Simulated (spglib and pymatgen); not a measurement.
Total pair distribution g(r) of the ideal crystal, all pairs weighted alike, broadened by a Gaussian of σ = 0.08 Å:

```
r (Å) | g(r)
      2.0 |  0.00
      2.1 | # 0.06
      2.2 | ##### 0.53
      2.3 | ################### 2.03
      2.4 | ############################## 3.28
      2.5 | ################## 2.01
      2.6 | ############### 1.63
      2.7 | ################# 1.87
      2.8 | ############## 1.54
      2.9 | ######### 1.01
      3.0 | ############# 1.37
      3.1 | ############## 1.48
      3.2 | ########## 1.10
      3.3 | ##### 0.51
      3.4 | ### 0.28
      3.5 | ## 0.21
      3.6 | ## 0.21
      3.7 | ### 0.34
      3.8 | ########### 1.18
      3.9 | #################### 2.16
      4.0 | ########### 1.21
      4.1 | #### 0.41
      4.2 | ###### 0.67
      4.3 | ######## 0.91
      4.4 | ####### 0.77
      4.5 | ############# 1.41
      4.6 | ################# 1.85
      4.7 | ########## 1.12
      4.8 | ####### 0.72
      4.9 | ####### 0.73
      5.0 | ######### 1.00
      5.1 | ########## 1.09
      5.2 | ####### 0.78
      5.3 | ##### 0.54
      5.4 | ###### 0.68
      5.5 | ########### 1.25
      5.6 | ############# 1.42
      5.7 | ########## 1.11
      5.8 | ########### 1.15
      5.9 | ########### 1.22
      6.0 | ########### 1.26
```

### Question
Pick the candidate that matches the pair distribution.
A. Ce5NiPb3, P6₃/mcm (No. 193), a = b = 9.6061 Å, c = 6.4198 Å, α = β = 90.00°, γ = 120.00°
B. SrNi5As3, Cmcm (No. 63), a = 3.7336 Å, b = 12.1398 Å, c = 11.8471 Å, α = β = γ = 90.00°
C. Ce2Ni3Ge5, Ibam (No. 72), a = 9.7432 Å, b = 11.7346 Å, c = 5.9405 Å, α = β = γ = 90.00°
D. Ce2Ni12As7, P-6 (No. 174), a = b = 9.4023 Å, c = 3.8975 Å, α = β = 90.00°, γ = 120.00°

### Answer
D, Ce2Ni12As7, P-6 (No. 174), a = b = 9.4023 Å, c = 3.8975 Å, α = β = 90.00°, γ = 120.00°

Other candidates: Ce5NiPb3, DFT-relaxed, Materials Project mp-640447; SrNi5As3, DFT-relaxed, Materials Project mp-17396; Ce2Ni3Ge5, DFT-relaxed, Materials Project mp-1213960.

Coordinates from mp-1191623 of the Materials Project (computed, not measured). Worked out with spglib and pymatgen to 0.01 Å.
